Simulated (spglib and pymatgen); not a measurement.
Simulated powder pattern, Cu Kα1, λ = 1.54056 Å (kinematic, ideal powder, no thermal factors, no anomalous dispersion; the 14 strongest lines at most, above 1 %, up to 2θ = 90°):

```tsv
2θ (°)	I/Imax (%)
11.07	12
12.09	40
25.44	50
25.50	100
33.13	13
33.26	44
33.32	25
39.13	39
39.38	19
43.38	12
43.57	25
47.47	18
49.82	9.7
60.02	9.5
```

Q: Pick the candidate that matches the pattern.
A. CaInI3, Cmcm (No. 63), a = 4.6186 Å, b = 15.1339 Å, c = 11.7255 Å, α = β = γ = 90.00°
B. Pb(IO3)2, Pbcn (No. 60), a = 16.7674 Å, b = 5.5594 Å, c = 6.0672 Å, α = β = γ = 90.00°
C. CaPb3Se4, Cmmm (No. 65), a = 8.6827 Å, b = 12.2620 Å, c = 4.3301 Å, α = β = γ = 90.00°
D. CaPbI4, P2/m (No. 10), a = 7.3146 Å, b = 4.5718 Å, c = 7.9837 Å, α = γ = 90.00°, β = 90.21°

A: D, CaPbI4, P2/m (No. 10), a = 7.3146 Å, b = 4.5718 Å, c = 7.9837 Å, α = γ = 90.00°, β = 90.21°

Other candidates: CaPb3Se4, DFT-relaxed, Materials Project mp-1227112; Pb(IO3)2, DFT-relaxed, Materials Project mp-28857; CaInI3, DFT-relaxed, Materials Project mp-1206105.

Coordinates from mp-754540 of the Materials Project (computed, not measured). Analysis: spglib and pymatgen, 0.01 Å.
